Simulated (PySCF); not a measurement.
Gas-phase reaction: 2 CO + 2 B₃O₃H₃ + 5 C₂H₅OH = 4 B(OCH₃)₃ + B₂O

Method: PySCF energies plus ideal-gas RRHO corrections (1 bar). † marks an energy on the PBE0/def2-TZVP geometry and frequencies; other levels use their own. CCSD(T) freezes the core. 6-31G* has spherical d functions here. All species are closed-shell singlets. B3LYP is the form with VWN-RPA correlation. CCSD(T) isn't extrapolated to the basis-set limit. Strong static correlation: B₂O.

```
level               ΔH°(298 K), kJ
------------------  --------------
B3LYP/def2-TZVP†                 ?
BLYP/def2-TZVP†                  ?
CCSD(T)/def2-SVP†              259
HF/6-31G*                      272
M06-2X/def2-TZVP†                ?
PBE/def2-TZVP†                 275
r2SCAN/def2-TZVP†                ?
ωB97M-V/def2-TZVP†             258
```

Fill in the missing entries.


- B3LYP/def2-TZVP†, ΔH°(298 K), kJ: 288
- BLYP/def2-TZVP†, ΔH°(298 K), kJ: 315
- M06-2X/def2-TZVP†, ΔH°(298 K), kJ: 221
- r2SCAN/def2-TZVP†, ΔH°(298 K), kJ: 250
